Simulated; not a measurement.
# Direct or indirect: ZnS (F-43m)

```cif
data_structure
_symmetry_space_group_name_H-M 'P 1'
_symmetry_Int_Tables_number 1
_cell_length_a 3.8212
_cell_length_b 3.8212
_cell_length_c 3.8212
_cell_angle_alpha 60.000
_cell_angle_beta 60.000
_cell_angle_gamma 60.000
_cell_volume 39.45
loop_
_atom_site_label
_atom_site_type_symbol
_atom_site_fract_x
_atom_site_fract_y
_atom_site_fract_z
_atom_site_occupancy
Zn1 Zn 0.75000 0.75000 0.75000 1
S1 S 0.00000 0.00000 0.00000 1
```

Method: PBE, independent particles, without spin-orbit coupling, line width 0.1 eV (Gaussian). The band structure gives a fundamental gap of 2.11 eV. The spectrum of vertical transitions near the edge:

```tsv
E (eV)	Im ε, E ∥ xyz
1.62	0.00
1.74	0.00
1.86	0.00
1.98	0.01
2.10	0.14
2.22	0.45
2.34	0.67
2.46	0.80
2.58	0.91
2.70	1.00
2.82	1.09
2.94	1.17
3.06	1.27
3.18	1.37
3.30	1.48
3.42	1.60
```

**Question.** Is the gap direct or indirect, and about where do vertical transitions set in?

**Answer.** Direct: the band path has its least direct gap at the fundamental one, 2.11 eV, and the curves rise from there. Lines are broadened by 0.1 eV, which spreads the edge.

Run times and hardware (PBE, ZnS, 2 atoms, k-mesh 8×8×8, cutoff 420 eV), all on 4 threads of Intel Xeon at 2.50GHz (Skylake/Cascade Lake), shared host:

| run | dense mesh | wall time |
| --- | --- | --- |
| SCF and bands | – | 2.2 s |
| SCF and optical response | 8×8×8 | 7 s |

[Logs are printed without paths, hosts, clocks, repeated set-up lines and the standing remarks that a program may print on its own settings, such as how far it seeks lower states.]
